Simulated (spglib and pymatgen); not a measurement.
# Er(CuGe)$_{2}$ in I4/mmm

```cif
data_Cu4Er2Ge4
_chemical_formula_sum 'Er2 Cu4 Ge4'
_space_group_name_H-M_alt 'I4/mmm'
_space_group_IT_number 139
_space_group_name_Hall '-I 4 2'
_cell_length_a 3.99050
_cell_length_b 3.99050
_cell_length_c 10.26568
_cell_angle_alpha 90.000
_cell_angle_beta 90.000
_cell_angle_gamma 90.000
loop_
_atom_site_label
_atom_site_type_symbol
_atom_site_symmetry_multiplicity
_atom_site_Wyckoff_symbol
_atom_site_fract_x
_atom_site_fract_y
_atom_site_fract_z
_atom_site_occupancy
Er1 Er 2 a 0.00000 0.00000 0.00000 1
Cu1 Cu 4 d 0.00000 0.50000 0.25000 1
Ge1 Ge 4 e 0.00000 0.00000 0.38165 1
```

What layers does a cut along (110) meet, and what is the surface unit cell?

Surface mesh 5.643 Å × 5.857 Å, angle 118.8°, area 28.97 Å². The stacking repeats (up to a lateral shift) every 2.822 Å. Layers (atoms within 0.1 Å grouped), per mesh:

```csv
layer,height (Å),atoms,gap to next (Å)
1,0.00,Cu2,1.41
2,1.41,Er Ge2,1.41
```

Structure: Materials Project mp-5083, relaxed with DFT. Analysis: spglib and pymatgen, 0.01 Å.
